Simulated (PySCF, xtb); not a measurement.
C3H6O2Si, SMILES O1[C@H](C)C(=O)[SiH2]1.

Harmonic wavenumbers (cm⁻¹) from GFN2-xTB (xtb) at its own minimum, in rising order: 92, 173, 183, 307, 377, 388, 513, 540, 611, 626, 668, 773, 834, 886, 932, 1008, 1081, 1111, 1201, 1264, 1387, 1467, 1485, 1828, 2325, 2344, 2920, 3035, 3039, 3045.

Problem. What does B3LYP-D3(BJ)/def2-SVP in PySCF 2.14.0 give at its own minimum? (Estimate from the structure and the level; the computed values follow.)

Solution. 91, 204, 218, 319, 373, 397, 539, 607, 651, 692, 771, 827, 881, 928, 984, 1022, 1098, 1124, 1258, 1335, 1383, 1453, 1466, 1885, 2221, 2229, 3014, 3036, 3125, 3134. Paired by order, the mean absolute difference is 45 cm⁻¹ and the zero-point energies are 52.1 and 53.3 kcal/mol.
